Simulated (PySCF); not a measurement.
Gas-phase reaction: 2 Br₂ + 4 SiF₃ = SiBr₄ + 3 SiF₄

Energies from PySCF, thermal terms from the rigid-rotor harmonic-oscillator model, ideal gas at 1 bar. 'Table' is the NASA 1993 thermochemical table (part measured, part estimated). After a fit of one offset per element over all species, the range-separated, M06-2X, PBE0/def2-QZVP and CCSD(T)/def2-TZVPP enthalpies, where run, lie to one side of the table for SiF₃ (+99 kJ/mol): a fault of the table's entry, another state or a shared error of the levels is possible; this was not checked at source. † marks an energy on the PBE0/def2-TZVP geometry and frequencies; other levels use their own. CCSD(T) freezes the core. 6-31G* has spherical d functions here. Open shells (unrestricted): SiF₃ (multiplicity 2); the rest are closed-shell singlets. Br: all electrons, no relativistic terms. For this reaction the table lies outside the span of B3LYP, M06-2X, MP2, PBE0, r2SCAN, ωB97M-V, ωB97X-V in their largest bases here; which side is off was not settled. CCSD(T) isn't extrapolated to the basis-set limit. The harmonic model lacks anharmonicity and excited electronic states, which grow with temperature; levels with a mode under 35 cm⁻¹ are left out. Soft modes under 120 cm⁻¹ make the harmonic entropy rough for SiBr₄. The table's entry may be an old estimate for SiF₃, SiBr₄ (not checked at source).

ΔH° and ΔS° at 298 K: table -981 kJ, -393 J/K; BLYP/def2-TZVP† -1130 kJ, -391 J/K; CCSD(T)/def2-SVP† -1298 kJ, -391 J/K; HF/6-31G* -1197 kJ, -395 J/K.

Q: With the heat capacities included, give log10 K at 500, 1000, 1600, 2000, 2500 K for each.

A: 
| T (K) | table | BLYP/def2-TZVP† | CCSD(T)/def2-SVP† | HF/6-31G* |
|---|---|---|---|---|
| 500 | 82.0 | 97.7 | 115.2 | 104.5 |
| 1000 | 31.1 | 39.0 | 47.8 | 42.3 |
| 1600 | 12.2 | 17.2 | 22.7 | 19.2 |
| 2000 | 6.0 | 10.0 | 14.4 | 11.6 |
| 2500 | 1.0 | 4.4 | 7.8 | 5.6 |
Ten kJ in ΔG° is worth 1.04 decades in K at 500 K and 0.21 at 2500 K. Holding ΔH° and ΔS° at their 298 K values would give 0.0 (table), 3.2 (BLYP/def2-TZVP†), 6.7 (CCSD(T)/def2-SVP†) at 2500 K.
